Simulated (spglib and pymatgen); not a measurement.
# Ce$_{3}$Cu$_{3}$Sb$_{4}$ structure problem

```
Ce3Cu3Sb4
1.0
   -4.86345     4.86345     4.86345
    4.86345    -4.86345     4.86345
    4.86345     4.86345    -4.86345
Ce Cu Sb
6 6 8
Direct
  0.87500   0.25000   0.12500
  0.75000   0.37500   0.62500
  0.62500   0.75000   0.37500
  0.25000   0.12500   0.87500
  0.12500   0.87500   0.25000
  0.37500   0.62500   0.75000
  0.37500   0.25000   0.62500
  0.75000   0.87500   0.12500
  0.12500   0.75000   0.87500
  0.25000   0.62500   0.37500
  0.62500   0.37500   0.25000
  0.87500   0.12500   0.75000
  0.66060   0.50000   0.00000
  0.50000   0.00000   0.16060
  0.00000   0.66060   0.50000
  0.33940   0.33940   0.33940
  0.83940   0.83940   0.83940
  0.00000   0.16060   0.50000
  0.50000   0.00000   0.66060
  0.16060   0.50000   0.00000
```

### Question
Determine the space group and list the independent atoms.

### Answer
Cubic, point group -43m, Pearson symbol cI40; the primitive cell holds 20 atoms. Sites, in one of the equivalent choices of origin:

Space group I-43d (No. 220); a = b = c = 9.727 Å, α = β = γ = 90.00°

```tsv
atom	site	symmetry	x	y	z
Ce	12b	-4..	0.1250	0.5000	0.2500
Cu	12a	-4..	0.0000	0.2500	0.3750
Sb	16c	.3.	0.1697	0.1697	0.1697
```

The structure is the DFT-relaxed one (GGA, GGA+U or r2SCAN) of Materials Project entry mp-1189165. Analysis: spglib and pymatgen, 0.01 Å.
